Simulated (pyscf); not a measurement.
Single points on ωB97X-D3(BJ)/def2-SVP structures (PySCF, gas phase).

### Question
Estimate by transition-state theory the rate constant of H₃Si–O–GeH₃ + hydrogen bromide (HBr) → silanol (HO–SiH₃) + H₃Ge–Br (singlet surface; Ge–O, Br–H broken, H–O, Br–Ge formed) at 900 K, with ωB97M-D3(BJ)/def2-TZVP energies (ideal gas, 1 atm, RRHO with modes under 100 cm⁻¹ raised to 100, one conformer, R ln 2 for chiral ones without a mode under 150 cm⁻¹; no tunnelling).

### Answer
The electronic barrier is 9.8 kcal/mol and the thermal terms add +34.9, so ΔG‡ = 44.7 kcal/mol. With k_BT/h = 1.88e+13 s⁻¹ and RT = 1.788 kcal/mol, and a volume of 1.23e-19 cm³ per molecule at 1 atm, k = 3.2e-17 cm³ molecule⁻¹ s⁻¹. Wigner's tunnelling factor for 93i cm⁻¹ would be 1.00. A shift of 1 kcal/mol in the barrier changes k by a factor 1.7. On the reactant side the descent ends in a complex (not fully relaxed), 5.2 kcal/mol under the separated species and 13.0 kcal/mol under the saddle at ωB97X-D3(BJ)/def2-TZVP. On the product side the descent ends in a complex (not fully relaxed), 5.1 kcal/mol under the separated species and 24.7 kcal/mol under the saddle at ωB97X-D3(BJ)/def2-TZVP. This is the saddle that the search found; another between the same sides may lie lower. Elements up to Kr have no core potential and no relativistic terms here.
